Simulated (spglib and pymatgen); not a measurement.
Space group I4/mmm (No. 139); a = b = 3.528 Å, c = 9.370 Å, α = β = γ = 90.00°

| atom | site | symmetry | x | y | z |
|---|---|---|---|---|---|
| Dy | 2a | 4/mmm | 0.0000 | 0.0000 | 0.0000 |
| Co | 4d | -4m2 | 0.0000 | 0.5000 | 0.2500 |
| B | 4e | 4mm | 0.0000 | 0.0000 | 0.3461 |

### Question
How many optical modes are there at Γ, of which symmetry, and which show in IR and Raman spectra?

### Answer
Point group 4/mmm, 5 atoms in the primitive cell, 15 modes. Γ = A1g + B1g + 2Eg + 3A2u + 3Eu. Acoustic: A2u + Eu. IR active: 2A2u + 2Eu. Raman active: A1g + B1g + 2Eg. Silent: none. (Labels as in phonopy's character tables, standard setting.)

Structure: Materials Project mp-5135, relaxed with DFT. Analysis: spglib and pymatgen, 0.01 Å.
